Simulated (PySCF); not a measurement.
Gas-phase reaction: TaOCl3 + NO2 + OH ⇌ TaCl3NH + 4 O

Computed with PySCF (xtb for GFN2) and rigid-rotor harmonic-oscillator thermochemistry at 1 bar. † marks an energy on the PBE0/def2-TZVP geometry and frequencies; other levels use their own. MP2 and CCSD(T) freeze the core. Open shells (unrestricted): NO2 (multiplicity 2), OH (multiplicity 2, electronic degeneracy 4), O (multiplicity 3, electronic degeneracy 9); the rest are closed-shell singlets. GFN2 has no spin-polarisation term. Spin-orbit splitting is ignored; it lowers the true energy and changes the entropy of OH, O. B3LYP is the form with VWN-RPA correlation. Ta: scalar-relativistic def2 core potential, no spin-orbit coupling. TaCl3NH: computed as isolated molecules; such fragments, hydroxides, amides, oligomers or adducts are transient or little studied in the gas. MP2 isn't extrapolated to the basis-set limit; its ΔH°(298 K) is 1186.3 kJ in def2-SVP and 1253.8 kJ in def2-TZVPP. CCSD(T) isn't extrapolated to the basis-set limit; its ΔH°(298 K) is 1073.9 kJ in def2-SVP and 1134.2 kJ in def2-TZVPP. The harmonic model lacks anharmonicity and excited electronic states, which grow with temperature; levels with a mode under 35 cm⁻¹ are left out. Soft modes under 120 cm⁻¹ make the harmonic entropy rough for TaOCl3, TaCl3NH.

ΔH° and ΔS° at 298 K: B3LYP/def2-TZVP† 1209 kJ, 229 J/K; BLYP/def2-TZVP† 1315 kJ, 229 J/K; CCSD(T)/def2-TZVPP† 1134 kJ, 229 J/K; GFN2-xTB 2401 kJ, 230 J/K; HF/def2-TZVP† 394 kJ, 229 J/K; MP2/def2-SVP† 1186 kJ, 229 J/K.

### Question
With the heat capacities included, give log10 K (1 bar) at 1000, 1200, 1400, 1600, 2000 K from B3LYP/def2-TZVP†, BLYP/def2-TZVP†, CCSD(T)/def2-TZVPP†, GFN2-xTB, HF/def2-TZVP†, MP2/def2-SVP†.

### Answer
```
T (K)  B3LYP/def2-TZVP†  BLYP/def2-TZVP†  CCSD(T)/def2-TZVPP†  GFN2-xTB  HF/def2-TZVP†  MP2/def2-SVP†
-----  ----------------  ---------------  -------------------  --------  -------------  -------------
1000              -50.5            -56.0                -46.6    -112.7           -7.9          -49.3
1200              -39.8            -44.4                -36.6     -91.7           -4.4          -38.8
1400              -32.2            -36.1                -29.4     -76.7           -1.8          -31.3
1600              -26.4            -29.9                -24.0     -65.3            0.2          -25.7
2000              -18.3            -21.1                -16.4     -49.5            2.9          -17.8
```
